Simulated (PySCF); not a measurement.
A structure optimised at ωB97X-D3(BJ)/def2-SVP, used in a PySCF frequency run:

```xyz
9

O     -0.8888    -1.2670     0.0000
C      0.3442    -1.2368     0.0000
C      1.1070    -0.0093     0.0000
C      0.4309     1.1791     0.0000
O     -0.8766     1.2838     0.0000
H      0.9086    -2.1964     0.0000
H      2.1974    -0.0275     0.0000
H      0.9520     2.1457     0.0000
H     -1.2276     0.3459     0.0000
```
Charge 0, spin multiplicity 1.

Task: Write its SMILES, formula and point group.

Result: O=C/C=C\O, C₃H₄O₂, Cs

Task: What are its rotational constants (standard atomic weights)?

Result: 9.8462, 5.2236, 3.4129 GHz
